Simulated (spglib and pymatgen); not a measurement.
Space group Amm2 (No. 38); a = 7.3035 Å, b = 5.6875 Å, c = 13.4975 Å, α = β = γ = 90.00°

```json
[
 {"atom": "Cs", "site": "2b", "symmetry": "mm2", "x": "0.5000", "y": "0.5000", "z": "0.1632"},
 {"atom": "Rb", "site": "2a", "symmetry": "mm2", "x": "0.0000", "y": "0.0000", "z": "0.5002"},
 {"atom": "Rb", "site": "2b", "symmetry": "mm2", "x": "0.5000", "y": "0.5000", "z": "0.8386"},
 {"atom": "Au", "site": "4c", "symmetry": ".m.", "x": "0.1958", "y": "0.0000", "z": "0.1075"},
 {"atom": "Au", "site": "4c", "symmetry": ".m.", "x": "0.1951", "y": "0.0000", "z": "0.8919"},
 {"atom": "Au", "site": "4d", "symmetry": "m..", "x": "0.0000", "y": "0.2487", "z": "0.2505"},
 {"atom": "Au", "site": "2b", "symmetry": "mm2", "x": "0.5000", "y": "0.5000", "z": "0.4982"}
]
```

**Question.** Generate every atomic position in the conventional cell.

**Answer.** 20 atoms, in fractional coordinates:

| atom | x | y | z |
|---|---|---|---|
| Cs | 0.5000 | 0.0000 | 0.6632 |
| Cs | 0.5000 | 0.5000 | 0.1632 |
| Rb | 0.0000 | 0.0000 | 0.5002 |
| Rb | 0.0000 | 0.5000 | 0.0002 |
| Rb | 0.5000 | 0.0000 | 0.3386 |
| Rb | 0.5000 | 0.5000 | 0.8386 |
| Au | 0.1958 | 0.0000 | 0.1075 |
| Au | 0.1958 | 0.5000 | 0.6075 |
| Au | 0.8042 | 0.0000 | 0.1075 |
| Au | 0.8042 | 0.5000 | 0.6075 |
| Au | 0.1951 | 0.0000 | 0.8919 |
| Au | 0.1951 | 0.5000 | 0.3919 |
| Au | 0.8049 | 0.0000 | 0.8919 |
| Au | 0.8049 | 0.5000 | 0.3919 |
| Au | 0.0000 | 0.2487 | 0.2505 |
| Au | 0.0000 | 0.2513 | 0.7505 |
| Au | 0.0000 | 0.7487 | 0.7505 |
| Au | 0.0000 | 0.7513 | 0.2505 |
| Au | 0.5000 | 0.0000 | 0.9982 |
| Au | 0.5000 | 0.5000 | 0.4982 |

The structure is the DFT-relaxed one (GGA, GGA+U or r2SCAN) of Materials Project entry mp-1228855. (spglib and pymatgen; tolerance 0.01 Å.)
